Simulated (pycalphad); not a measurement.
All values are pycalphad results on the COST 507 light-alloy database (1999) (1 atm), not direct measurements. No gas phase is included, though pure Zn would boil below 1270 K. These are 1990s assessments: newer ones move some temperatures and phases. Phase fractions are per mole of atoms.

Give the equilibrium state of Cu-18.63Zn (wt.%) at 1270 K.

FCC_A1, fraction 0.579, with 16.9 Zn wt.%; LIQUID, fraction 0.421, with 21.0 Zn wt.%.

FCC_A1 is fcc.
